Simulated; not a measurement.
## DyCuGe: Hubbard U from linear response

Aim: a Hubbard U for Dy in DyCuGe from linear response.

Method: functionals named at each step; plane waves, U on orthogonalised atomic orbitals unless named otherwise, collinear spin, no spin–orbit coupling.

In doubt: a part-filled 4f shell, where there is one, can sit in one of many states, so energies may not be the lowest and differences between runs may mislead.

## (1) Starting point

It takes space group P6_3mc (No. 186, hexagonal). Conventional cell: a = 4.232 Å, b = 4.232 Å, c = 7.203 Å, α = 90.00°, β = 90.00°, γ = 120.00°. Dy has 6 Cu at 2.89 to 3.20 Å and 6 Ge at 2.93 to 3.15 Å nearest. Cu has 4 Ge at 2.48 to 3.16 Å and 6 Dy at 2.89 to 3.20 Å nearest. Nearest to Ge lie 4 Cu at 2.48 to 3.16 Å and 6 Dy at 2.93 to 3.15 Å. Farther neighbours are not listed.

Coordinates:

```cif
data_structure
_symmetry_space_group_name_H-M 'P6_3mc'
_symmetry_Int_Tables_number 186
_cell_length_a 4.2321
_cell_length_b 4.2321
_cell_length_c 7.2032
_cell_angle_alpha 90.000
_cell_angle_beta 90.000
_cell_angle_gamma 120.000
_cell_volume 111.73
loop_
_atom_site_label
_atom_site_type_symbol
_atom_site_symmetry_multiplicity
_atom_site_Wyckoff_symbol
_atom_site_fract_x
_atom_site_fract_y
_atom_site_fract_z
_atom_site_occupancy
Dy1 Dy 2 a 0.00000 0.00000 0.26069 1
Cu1 Cu 2 b 0.33333 0.66667 0.04682 1
Ge1 Ge 2 b 0.66667 0.33333 0.98489 1
```

The cell comes from a database of computed structures, and need not be the one that the compound takes in experiment.

Open 4f shells have many stationary orbital fillings and no spin–orbit coupling acts here, so energy differences of a few meV can stem from the filling and not from the order.

## (2) The reference order

The response depends on the magnetic state, so a state is chosen first, with a typed U.

2 starts were run under PBE with U = 6.12 eV on Dy f, ortho-atomic projectors; the lowest per atom is taken, and its run is shown. Energies are taken at zero occupation width.

Input file input.yaml:

```yaml
crystal:
  lattice:
    - [4.232086664, 0.0, 0.0]
    - [-2.116043332, 3.665094562, 0.0]
    - [0.0, 0.0, 7.20324206]
  atoms:
    - { symbol: Dy, position: [0.0, 0.0, 0.26068718], spin: 5.0 }
    - { symbol: Dy, position: [0.0, 0.0, 0.76068718], spin: -5.0 }
    - { symbol: Cu, position: [0.333333333, 0.666666667, 0.04681912] }
    - { symbol: Cu, position: [0.666666667, 0.333333333, 0.54681912] }
    - { symbol: Ge, position: [0.666666667, 0.333333333, 0.9848937] }
    - { symbol: Ge, position: [0.333333333, 0.666666667, 0.4848937] }
magnetization:
  spin_polarized: true
kpoints:
  mp_grid: { grid: [8, 8, 4] }
hamiltonian:
  xc: pbe
  hubbard:
    sites: [{ species: Dy, l: f, u_eff: 6.12 }]
    projectors: ortho-atomic
scf:
  occupations: { method: fermi_dirac, width: 0.1 }
output:
  eigenvalues: true
  write_density: true
  write_potential: true
  elf: true
  volumetric_format: npy
```

The run is started by

```console
$ dft run input.yaml --threads 8 --pin off --max-ram 14336MiB --backend cpu --events-out ev --progress --plain --runs-dir out
```

Numbers of over 12 decimals in the logs are rounded to 6 here.

What it wrote:

```text
Engine: dft, aarch64-unknown-linux-gnu
Pseudopotentials: kind: paw
Pseudopotential: Dy, paw, valence charge 20, recommended cutoff 420 eV (normal), Dy.paw
Pseudopotential: Cu, paw, valence charge 19, recommended cutoff 420 eV (normal), Cu.paw
Pseudopotential: Ge, paw, valence charge 14, recommended cutoff 420 eV (normal), Ge.paw
Functional definition: PBE
  parameter kappa = 0.804
  parameter beta = 0.066725
  exchange = pbe_x(kappa = kappa, mu = beta*pi^2/3)
  correlation = pbe_c(beta = beta)
Crystal: 6 atoms, lattice volume = 111.729 Å³
Basis set: ecut = 420 eV, 2167 PW (Γ)
Bands: 70, of which v1, the nominal top of the filled ones, is band 53 counted from 1 (52 counted from 0)
Symmetry: 6 space group operations
Space group: P3m1 (ITA 156), of the structure as read, at distance tolerance 4.8e-5 Å
Magnetic group: BNS 186.206 (UNI 1436), of the structure as read, at distance tolerance 4.8e-5 Å
k-points: 35 of 256 (time reversal used)
Non-local potential: Dy, projectors of the file, l = 0: 3, l = 1: 2, l = 2: 2, l = 3: 3
Non-local potential: Cu, projectors of the file, l = 0: 3, l = 1: 2, l = 2: 3, l = 3: 1
Non-local potential: Ge, projectors of the file, l = 0: 2, l = 1: 2, l = 2: 3, l = 3: 1
PAW form: soft (Blöchl's): semilocal exchange-correlation on the pseudo side does not see the compensation charge
PAW one-centre angular grid: Dy, 590 points (default); XC on 64 Gauss nodes
PAW one-centre angular grid: Cu, 590 points (default); XC on 64 Gauss nodes
PAW one-centre angular grid: Ge, 590 points (default); XC on 64 Gauss nodes
[...]
Absolute magnetization: 10.3390 μB (∫|ρ↑−ρ↓|, with the PAW one-centre terms)
Spin contamination: 5.0238 ħ² per cell (⟨S²⟩ above its minimum at these occupations)
Per-site moments (μB) at R_I (Å): [(5.049779, 1.191508), (-5.049778, 1.191508), (0.00340984, 1.024559), (-0.00340983, 1.024559), (0.000363595, 1.024559), (-0.000364395, 1.024559)]
Free energy (F): -43053.753803 eV
Harris-Foulkes:  -43053.753803 eV  (|F-HF|=3.44e-8)
Internal energy: -43053.720394 eV  (E = F + TS)
E sigma→0 (E₀):  -43053.737098 eV
Entropy (-TS):   -0.033409 eV (-5.568 meV/atom)
Fermi energy:    14.539845 eV
--- Per-component energies (eV) ---
  E_band       = -977.153556
  E_kinetic    = 1580.822758
  E_local      = -19754.052532  (includes V_loc(G=0)·N_el)
  E_nonlocal   = 3105.933950
  E_hartree    = 8543.607252
  E_xc         = -709.673320
  E_vxc        = -798.408310  (∫ρ·V_xc dr)
  E_hubbard    = 0.258223  (on-site DFT+U / exact-exchange correction)
  E_vhub       = -54.714039  (the Hubbard potential's part of the band-sum identity)
  E_paw        = -21150.650238  (= ΣΔE_a)
  E_vpaw       = -2143.956933  (= ΣTr[D̂ρ^β])
  E_aug_tail   = 0.001189  (compensation charges beyond the density's cutoff)
  E_ewald      = -14669.967675
  E_smearing   = -0.033409  (= −TS)
  E_closure    = 0.000000  (closes the sum)
  Σ components = -43053.753803   (vs F -43053.753803, Δ=0.00e0)
--- Band table (eV; the first three rows and the last of 70) ---
  k-point 0 ↑: bands = [... 49 lower, 13.4461, 14.5479, 15.3795, 15.3795, 15.4299, 15.4299, 15.8631, 16.1499, ... 13 higher]
  k-point 1 ↑: bands = [... 49 lower, 13.6412, 14.0192, 14.9303, 14.9303, 15.5509, 15.5699, 15.5699, 15.9104, ... 13 higher]
  k-point 2 ↑: bands = [... 49 lower, 14.0656, 14.0656, 14.2905, 14.2905, 15.8435, 15.8435, 15.9549, 15.9549, ... 13 higher]
  k-point 34 ↓: bands = [... 49 lower, 11.9771, 11.9999, 13.4979, 13.5273, 15.1129, 15.1404, 15.8343, 15.8534, ... 13 higher]
Occupation matrices written to <dir>
[key lines of the parts left out:]
SCF converged after 22 iterations (11 of them in the search for the orbital order of the open f shells)
Magnetization: 0.0000 μB (53.0000 up, 53.0000 down)
```

Elapsed: 45 s, on 8 threads of Arm Neoverse V2, shared host; peak memory 1 GiB.

Reading the cycles: dr2 is the Hartree energy of the density residual (eV), the measure of convergence; HF is the Harris–Foulkes estimate of the energy, which meets the free energy F at convergence.

```tsv
start	atoms	final state	energy (meV an atom)
parallel ++	6	ferromagnetic	0.7
compensated +−	6	antiferromagnetic	0.0
```

Spin moment in the sphere by atom:

```tsv
atom	spin moment in the sphere (μB)
Dy1	5.05
Dy2	-5.05
Cu3	0.00
Cu4	0.00
Ge5	0.00
Ge6	0.00
```

Spin density of the compensated +− start:

Spin density in the ac plane at fractional y = 0.333, with atoms of Cu and Ge within 0.2 Å of it.

Ten even steps from '0' (-1.02 × 1e-2 e/Å³) to '9' (1.05 × 1e-2 e/Å³), each cell a mean:
```
44444445434544
33333345656643
22222345677643
11211235666543
00210234555432
00200134454432
11211234444432
21212234444433
22222334434443
33333345555544
44444444576544
55555544454444
66666554434455
67777655444556
78887655555556
88788765555566
99799765555567
99799765555567
88888765444556
77887654434456
67776654333455
56665554343445
55555544444444
```
Columns run along a (4.2 Å), rows up along c (7.2 Å). Atoms in or near the plane, at fractional coordinates: Cu at (0.67, 0.55), Ge at (0.67, 0.98).

## (3) PBE

A run without U, to see what the plain functional makes of this start.

Input file input.yaml:

```yaml
crystal:
  lattice:
    - [4.232086664, 0.0, 0.0]
    - [-2.116043332, 3.665094562, 0.0]
    - [0.0, 0.0, 7.20324206]
  atoms:
    - { symbol: Dy, position: [0.0, 0.0, 0.26068718], spin: 5.6 }
    - { symbol: Dy, position: [0.0, 0.0, 0.76068718], spin: -5.6 }
    - { symbol: Cu, position: [0.333333333, 0.666666667, 0.04681912] }
    - { symbol: Cu, position: [0.666666667, 0.333333333, 0.54681912] }
    - { symbol: Ge, position: [0.666666667, 0.333333333, 0.9848937] }
    - { symbol: Ge, position: [0.333333333, 0.666666667, 0.4848937] }
magnetization:
  spin_polarized: true
kpoints:
  mp_grid: { grid: [9, 9, 5] }
hamiltonian:
  xc: pbe
scf:
  occupations: { method: fermi_dirac, width: 0.1 }
output:
  eigenvalues: true
```

What it wrote:

```text
Warning: where an SCF of this run starts from atoms to list the orders of its open shells, Dy (site 0, from 0) starts with 4.54 μB on its 4f shell and 0.54 μB on its 5d shell, in the place of the 5.60 μB that the deck gives it: its open shells can hold no more by Hund's first rule. To start from spheres of the given moment, type scf.initial_density.shell_occupations: []
[...]
Crystal: 6 atoms, lattice volume = 111.729 Å³
Basis set: ecut = 420 eV, 2167 PW (Γ)
Bands: 71, of which v1, the nominal top of the filled ones, is band 53 counted from 1 (52 counted from 0)
Symmetry: 6 space group operations
[...]
k-points: 50 of 405 (time reversal used)
[...]
Starting moments: Σ|m| = 11.2 μB on 2 of 6 sites
[...]
SCF iter   1: F=—  HF=-43083.301545 eV  |F-HF|=—  |Δ(HF+E_count)|=         —  Δρ=2.94e-1 (↑2.94e-1 ↓2.94e-1)  dr2=3.17e2  dr2_m=2.47e-2  M=-0.000 μB ∫|m|=9.544 μB  β_m=0.30  ethr=3.10e-3  ⟨swp⟩=5.0  Hψ=27914  notcnv=0  defer=115
[...]
SCF iter  32: F=-43054.864077 eV  HF=-43054.864077 eV  |F-HF|=5.37e-8  |Δ(HF+E_count)|=  4.51e-10  Δρ=4.72e-6 (↑4.27e-6 ↓4.72e-6)  dr2=5.12e-8  dr2_m=1.01e-8  M=0.000 μB ∫|m|=9.584 μB  ethr=1.00e-12  ⟨swp⟩=9.5  Hψ=27259  notcnv=0
SCF 1 converged in 32 iterations: F = -43054.864077 eV  dr2 = 5.12e-8
[...]
Symmetry: 2 space group operations
k-points: 115 of 405 (time reversal used)
[...]
iteration 12: the lowest order of the open f orbitals that was found in this iteration's bands is taken; the next order that was found lies 43 meV over it there
[...]
SCF 2 converged in 41 iterations: F = -43054.911804 eV  dr2 = 3.33e-8
Symmetry: 1 space group operations
k-points: 203 of 405 (time reversal used)
[...]
Starting moments: Σ|m| = 11.2 μB on 2 of 6 sites; this step starts from the density that it was given
[...]
an SCF along what the orbitals of the run's state read of its open shells (or to have them read: on a GPU, or by another smearing), with 5 of the crystal's symmetry operations given up (203 k-points in place of 50), reached no lower state that the run goes on to. This is no proof of a minimum
SCF converged after 41 iterations
Magnetization: 0.0000 μB (53.0000 up, 53.0000 down)
Absolute magnetization: 9.5954 μB (∫|ρ↑−ρ↓|, with the PAW one-centre terms)
[...]
Per-site moments (μB) at R_I (Å): [(4.719804, 1.191508), (-4.719801, 1.191508), (0.00343286, 1.024559), (-0.00343296, 1.024559), (0.000451082, 1.024559), (-0.000451261, 1.024559)]
Free energy (F): -43054.911804 eV
[...]
Internal energy: -43054.572173 eV  (E = F + TS)
E sigma→0 (E₀):  -43054.741988 eV
Entropy (-TS):   -0.339631 eV (-56.605 meV/atom)
Fermi energy:    14.112907 eV
[...]
--- Band table (eV; the first three rows and the last of 230) ---
  k-point 0 ↑: bands = [... 49 lower, 13.8866, 13.9009, 14.5728, 14.7349, 14.9356, 14.9838, 15.0108, 15.5602, ... 14 higher]
  k-point 1 ↑: bands = [... 49 lower, 13.8963, 13.9226, 14.3285, 14.6281, 14.9021, 14.9682, 14.9933, 15.4329, ... 14 higher]
  k-point 2 ↑: bands = [... 49 lower, 13.9789, 14.0426, 14.1276, 14.4262, 14.5866, 14.9317, 14.9707, 15.0154, ... 14 higher]
  k-point 114 ↓: bands = [... 49 lower, 13.3135, 13.5705, 13.9574, 13.9941, 14.0428, 14.8155, 14.9487, 14.9709, ... 14 higher]
```

It took 7.4 min on 8 threads; peak memory 9.2 GiB; 58 min of CPU time.

This step gave:

| Quantity | Value |
| --- | --- |
| magnetization | 0 μB |
| final state | antiferromagnetic |
| largest moment | 4.72 μB |

## (4) PBE, one cell

The cheapest recipe shifts the site in the one cell.

Edit input.yaml of step 3 so:

```diff
@@ -15,5 +15,8 @@
 kpoints:
-  mp_grid: { grid: [9, 9, 5] }
+  mp_grid: { grid: [8, 8, 4] }
 hamiltonian:
   xc: pbe
+  hubbard:
+    sites: [{ species: Dy, l: f, u_eff: linear-response }]
+    projectors: ortho-atomic
 scf:
```

What it wrote:

```text
[...]
davidson cushion auto → off  (block headroom 18 ≥ Hubbard manifold empty extent 5; pin scf.eigensolver.cushion to override)
LR-U cycle 1: input U_eff = [0.000, 0.000] eV
Crystal: 6 atoms, lattice volume = 111.729 Å³
Basis set: ecut = 420 eV, 2167 PW (Γ)
Bands: 71, of which v1, the nominal top of the filled ones, is band 53 counted from 1 (52 counted from 0)
Symmetry: 6 space group operations
[...]
k-points: 35 of 256 (time reversal used)
[...]
Starting moments: Σ|m| = 11.2 μB on 2 of 6 sites
[...]
SCF iter   1: F=—  HF=-43083.729068 eV  |F-HF|=—  |Δ(HF+E_count)|=         —  Δρ=6.14e-1 (↑6.14e-1 ↓6.14e-1)  dr2=1.39e3  dr2_m=4.79e1  M=-0.000 μB ∫|m|=1.791 μB  β_m=0.30  ethr=1.00e-1  ⟨swp⟩=5.2  Hψ=12669  notcnv=0
[...]
SCF iter  11: F=—  HF=-43053.867552 eV  |F-HF|=—  |Δ(HF+E_count)|=   6.43e-1  Δρ=5.80e-2 (↑5.79e-2 ↓5.80e-2)  dr2=7.64e0  dr2_m=1.70e0  M=-0.037 μB ∫|m|=10.842 μB  β_m=0.30  ethr=2.57e-2  ⟨swp⟩=2.0  Hψ=9940  notcnv=0
[...]
spin-set hold released at iteration 11 (site moments contracting): the magnetisation degrees of freedom join the quasi-Newton model from the next iteration; the mixer history was flushed
SCF iter  12: F=—  HF=-43056.002596 eV  |F-HF|=—  |Δ(HF+E_count)|=    2.14e0  Δρ=2.91e-1 (↑2.91e-1 ↓1.59e-1)  dr2=8.05e1  dr2_m=3.50e1  M=1.358 μB ∫|m|=6.357 μB  β_m=0.08  ethr=7.21e-3  ⟨swp⟩=3.8  Hψ=11985  notcnv=0  defer=6  recentre
[...]
SCF iter  48: F=-43054.826033 eV  HF=-43054.826033 eV  |F-HF|=7.28e-12  |Δ(HF+E_count)|=    0.00e0  Δρ=4.40e-8 (↑4.40e-8 ↓3.00e-8)  dr2=3.99e-12  dr2_m=7.15e-13  M=-0.000 μB ∫|m|=9.626 μB  ethr=2.83e-12 (applied; sched 1.00e-12)  ⟨swp⟩=2.0  Hψ=8976  notcnv=0
SCF 1 converged in 48 iterations: F = -43054.826033 eV  dr2 = 3.99e-12
[...]
SCF 2 converged in 21 iterations: F = -43054.709369 eV  dr2 = 5.18e-12
[...]
SCF 3 converged in 19 iterations: F = -43054.942721 eV  dr2 = 5.88e-12
[...]
LR-U cycle 1: largest |computed − input| of the U and V asked for = 5.6470 eV
LR-U result after 1 cycle(s), on one cell, whose images are shifted too, at d_alpha = 0.0125 eV:
  orbit [0]: n₀ = 9.3341, χ₀ = -2.3239 eV⁻¹, χ = -0.1595 eV⁻¹, U = 5.647 eV, projected Ū = 5.647 eV over the magnetic orbit of site 0 (written back: yes)
[...]
Signs of the perturbation — the screened responses to the two lie 0.00 % off their mean on orbit [0]
[...]
SCF 4 converged in 75 iterations: F = -43052.840810 eV  dr2 = 9.28e-9
[...]
Symmetry: 2 space group operations
k-points: 78 of 256 (time reversal used)
[...]
SCF 5 converged in 8 iterations: F = -43053.738408 eV  dr2 = 1.18e-8
[...]
SCF 6 converged in 2 iterations: F = -43053.738408 eV  dr2 = 9.64e-9
Symmetry: 1 space group operations
k-points: 132 of 256 (time reversal used)
[...]
SCF 7 converged in 8 iterations: F = -43053.758033 eV  dr2 = 2.99e-9
[...]
SCF 8 converged in 2 iterations: F = -43053.758033 eV  dr2 = 1.20e-9
[...]
SCF converged after 2 iterations
Stability not told: the SCF's own minimisation came to no verdict on its close; the lowest value that the minimisation read is 1.5e-3 (residual 4.4e-3): no lower mode is shown, and none is ruled out
Magnetization: -0.0000 μB (53.0000 up, 53.0000 down)
Absolute magnetization: 10.3259 μB (∫|ρ↑−ρ↓|, with the PAW one-centre terms)
[...]
Per-site moments (μB) at R_I (Å): [(5.045661, 1.191508), (-5.045661, 1.191508), (0.0034985, 1.024559), (-0.00349859, 1.024559), (0.000840681, 1.024559), (-0.00084042, 1.024559)]
Free energy (F): -43053.758033 eV
[...]
Internal energy: -43053.723481 eV  (E = F + TS)
E sigma→0 (E₀):  -43053.740757 eV
Entropy (-TS):   -0.034552 eV (-5.759 meV/atom)
Fermi energy:    14.541689 eV
[...]
--- Band table (eV; the first three rows and the last of 264) ---
  k-point 0 ↑: bands = [... 49 lower, 13.4471, 14.5583, 15.2799, 15.3807, 15.3893, 15.4440, 15.6996, 15.9198, ... 14 higher]
  k-point 1 ↑: bands = [... 49 lower, 13.6430, 14.0075, 14.8943, 14.9649, 15.3714, 15.5675, 15.6199, 15.7123, ... 14 higher]
  k-point 2 ↑: bands = [... 49 lower, 14.0358, 14.0812, 14.2811, 14.2890, 15.4825, 15.6246, 15.8714, 15.9886, ... 14 higher]
  k-point 131 ↓: bands = [... 49 lower, 12.8226, 12.9105, 13.4602, 13.4751, 14.9640, 15.0607, 15.5381, 15.6918, ... 14 higher]
Occupation matrices written to <dir>
```

It took 12 min on 8 threads; peak memory 6.6 GiB.

The response of each shell:

```tsv
site	electrons	χ₀ (1/eV)	χ (1/eV)	U (eV)
Dy1	9.334	-2.324	-0.1595	5.65
Dy2	9.334	-2.324	-0.1595	5.65
```

For Dy1 the on-site elements alone give 1/χ₀ − 1/χ = 5.84 eV, the inverses of the full matrices 5.37 eV, and the program reports 5.65 eV, after an interpolation towards a dense mesh that it makes on unshifted meshes and on single cells of several shells. The state, moments and gap printed next belong to the closing SCF at this U.

Numbers from this step:

```
magnetization  : 0 μB
final state    : antiferromagnetic
largest moment : 5.046 μB
```

U on Dy is 5.65 eV. All images of the site are shifted together here, so the value is not converged.

The run warns that the state on which the response was measured is in doubt.

[end of part 1 of 2]

[Logs and program files are shortened in this print: banners, set-up blocks, solver, clock and traceback lines can be left out without a mark of their own.]

[Logs are printed without paths, hosts, clocks, repeated set-up lines and the standing remarks that a program may print on its own settings, such as how far it seeks lower states.]

[Hosts, paths, dates, database ids (printed as entryN), source tags and the programs' standing remarks are cut or masked in the printed files.]

[Where a cell is said to come from a database of computed structures, the database is the Materials Project.]
